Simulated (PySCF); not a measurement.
F$_{3}$Si, charge +1, singlet, geometry from GFN2-xTB (a state made from the parent by changing its charge); HF/6-31G*, TDA (PySCF).

The PySCF input:
```python
from pyscf import gto, scf, tdscf

mol = gto.Mole()
mol.atom = '''
    F     1.53116293   -0.01509134    0.05841635
    Si    0.00000000   -0.00000000   -0.00000000
    F    -0.75429225    1.33373056    0.01749595
    F    -0.77687067   -1.31863923   -0.07591231
'''
mol.basis = '6-31g*'
mol.charge = 1
mol.verbose = 3
mol.build()

mf = scf.RHF(mol)
mf.kernel()
td = mf.TDA()
td.nstates = 15
td.kernel()
td.analyze()
```

Task: Write the output that PySCF gives for this input, abridged.

Result: 
```
converged SCF energy = -587.048433789013
Excitation energies (eV)
[11.40059865 11.87746626 11.87746632 12.50356825 12.50356829 12.85025865
 13.20421681 13.68566703 13.68566707 13.7364672  13.73646722 14.91901149
 14.96996331 14.96996336 15.21637768]

** Singlet excitation energies and oscillator strengths **
Excited State   1:     11.40060 eV    108.75 nm  f=0.0000
Excited State   2:     11.87747 eV    104.39 nm  f=0.0000
Excited State   3:     11.87747 eV    104.39 nm  f=0.0000
Excited State   4:     12.50357 eV     99.16 nm  f=0.0861
Excited State   5:     12.50357 eV     99.16 nm  f=0.0861
Excited State   6:     12.85026 eV     96.48 nm  f=0.0000
Excited State   7:     13.20422 eV     93.90 nm  f=0.1825
Excited State   8:     13.68567 eV     90.59 nm  f=0.0019
Excited State   9:     13.68567 eV     90.59 nm  f=0.0019
Excited State  10:     13.73647 eV     90.26 nm  f=0.0000
Excited State  11:     13.73647 eV     90.26 nm  f=0.0000
Excited State  12:     14.91901 eV     83.10 nm  f=0.0000
Excited State  13:     14.96996 eV     82.82 nm  f=0.2318
Excited State  14:     14.96996 eV     82.82 nm  f=0.2318
Excited State  15:     15.21638 eV     81.48 nm  f=0.0000
```
